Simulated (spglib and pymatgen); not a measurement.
Sr₄In₂N in I4₁/amd

Space group I4₁/amd, origin choice 1 (No. 141); a = 5.250 Å, b = 5.250 Å, c = 30.662 Å, α = 90.00°, β = 90.00°, γ = 90.00°

| atom | site | symmetry | x | y | z |
|---|---|---|---|---|---|
| Sr | 8e | 2mm. | 0.0000 | 0.0000 | 0.0822 |
| Sr | 8e | 2mm. | 0.0000 | 0.0000 | 0.2501 |
| In | 8e | 2mm. | 0.0000 | 0.0000 | 0.4086 |
| N | 4a | -4m2 | 0.0000 | 0.0000 | 0.0000 |

**Question.** Do the factor-group analysis of the Γ-point phonons.

**Answer.** Point group 4/mmm, 14 atoms in the primitive cell, 42 modes. Γ = 3A1g + 4B1g + 7Eg + 4A2u + 3B2u + 7Eu. Acoustic: A2u + Eu. IR active: 3A2u + 6Eu. Raman active: 3A1g + 4B1g + 7Eg. Silent: 3B2u. (Labels as in phonopy's character tables, standard setting.)

Coordinates from mp-19915 of the Materials Project (computed, not measured). Worked out with spglib and pymatgen to 0.01 Å.
